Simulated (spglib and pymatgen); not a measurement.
Space group I-4m2 (No. 119); a = 7.1149 Å, b = 7.1149 Å, c = 6.2366 Å, α = 90.00°, β = 90.00°, γ = 90.00°

```json
[
 {"atom": "Ca", "site": "2a", "symmetry": "-4m2", "x": "0.0000", "y": "0.0000", "z": "0.0000"},
 {"atom": "Zr", "site": "2d", "symmetry": "-4m2", "x": "0.5000", "y": "0.0000", "z": "0.2500"},
 {"atom": "V", "site": "2c", "symmetry": "-4m2", "x": "0.0000", "y": "0.5000", "z": "0.2500"},
 {"atom": "V", "site": "2b", "symmetry": "-4m2", "x": "0.0000", "y": "0.0000", "z": "0.5000"},
 {"atom": "O", "site": "8i", "symmetry": ".m.", "x": "0.0000", "y": "0.3219", "z": "0.0592"},
 {"atom": "O", "site": "8i", "symmetry": ".m.", "x": "0.1968", "y": "0.0000", "z": "0.3336"}
]
```

Problem. Describe the stacking of atomic layers parallel to (001) and the surface mesh of an ideal cut.

Solution. Surface mesh 7.115 Å × 7.115 Å, angle 90.0°, area 50.62 Å². The stacking repeats (up to a lateral shift) every 3.118 Å. Layers (atoms within 0.1 Å grouped), per mesh:

```
layer  height (Å)  atoms  formal charge  gap to next (Å)
-----  ----------  -----  -------------  ---------------
1            0.00     O2             -4             0.52
2            0.52   V Zr             +9             0.52
3            1.04     O2             -4             0.67
4            1.71     O2             -4             0.37
5            2.08   Ca V             +7             0.37
6            2.45     O2             -4             0.67
```

With formal charges Ca +2, Zr +4, V +5, O -2: every repeat unit of whole layers carries a dipole, Tasker type III (polar); the ideal cut needs charge compensation.

Structure: Materials Project mp-1226968, relaxed with DFT. By spglib and pymatgen, symprec 0.01 Å.
